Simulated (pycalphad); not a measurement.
Computed with pycalphad from the COST 507 light-alloy database (1999), at 1 atm. The database dates from 1999; later assessments differ in places, in temperatures and in the compounds included. Amounts are mole fractions of atoms.

Give the equilibrium state of Cu-16.7Y (at.%) at 950 K.


```
T = 950.00 K, P = 101325 Pa, N = 1 mol of atoms
G = -58872 J/mol, H = 2716 J/mol, S = 64.83 J/(mol K)  (SER reference)
chemical potentials (J/mol): Cu -44528, Y -130420
phase             fraction      x(Cu)       x(Y)
CU6Y                0.6524     0.8506     0.1494
CU4Y                0.3476     0.8000     0.2000
```

Give the equilibrium state of Cu-16.7Y (at.%) at 1200 K.

liquid, fraction 0.576, with 14.3 Y at.%; CU4Y, fraction 0.424, with 20.0 Y at.%.

Database names, with the compositions (at.%) that they take in these runs: CU4Y: Cu 80 Y 20; CU6Y: Cu 84 Y 15.
